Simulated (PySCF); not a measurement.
Gas-phase reaction: 3 (CH3)3Si + 3 SiH + C3H6 (cyclic) → 6 vinylsilane

Energies from PySCF, thermal terms from the rigid-rotor harmonic-oscillator model, ideal gas at 1 bar. † marks an energy on the PBE0/def2-TZVP geometry and frequencies. CCSD(T) freezes the core. Open shells (unrestricted): (CH3)3Si (multiplicity 2), SiH (multiplicity 2); the rest are closed-shell singlets. Spin-orbit splitting is ignored; it lowers the true energy and changes the entropy of SiH. (CH3)3Si: computed as isolated molecules; such fragments, hydroxides, amides, oligomers or adducts are transient or little studied in the gas. CCSD(T) isn't extrapolated to the basis-set limit.

CCSD(T)/def2-SVP† gives ΔH°(298 K) = -662 kJ.

**Question.** What do PBE0/def2-QZVP†, BLYP/def2-TZVP†, ωB97X-V/def2-TZVP† give?

**Answer.** PBE0/def2-QZVP†: -574 kJ; BLYP/def2-TZVP†: -704 kJ; ωB97X-V/def2-TZVP†: -686 kJ. For scale, ΔH°(298 K) is -662 kJ at this level, -687 kJ at ωB97M-V/def2-TZVP†, and runs from -1035 to -481 kJ over the 19 levels computed.
